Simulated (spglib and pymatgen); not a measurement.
Simulated powder pattern, Cu Kα, λ = 1.54184 Å (kinematic, ideal powder, no thermal factors, no anomalous dispersion; the 14 strongest lines at most, above 1 %, up to 2θ = 90°):

```csv
2θ (°),I/Imax (%)
33.66,100
48.35,18
60.21,36
70.78,11
80.71,15
```

**Question.** To which candidate does the pattern belong?
A. In, R-3m, hexagonal axes (No. 166), a = b = 3.3393 Å, c = 24.6224 Å, α = β = 90.00°, γ = 120.00°
B. In, Im-3m (No. 229), a = b = c = 3.7651 Å, α = β = γ = 90.00°
C. In, P6₃/mmc (No. 194), a = b = 3.3638 Å, c = 10.7997 Å, α = β = 90.00°, γ = 120.00°
D. In, P6₃/mmc (No. 194), a = b = 3.3355 Å, c = 5.5091 Å, α = β = 90.00°, γ = 120.00°

**Answer.** B, In, Im-3m (No. 229), a = b = c = 3.7651 Å, α = β = γ = 90.00°

Other candidates: In, DFT-relaxed, Materials Project mp-973111; In, DFT-relaxed, Materials Project mp-1184502; In, DFT-relaxed, Materials Project mp-1184511.

Structure: Materials Project mp-1184478, relaxed with DFT. Analysis: spglib and pymatgen, 0.01 Å.
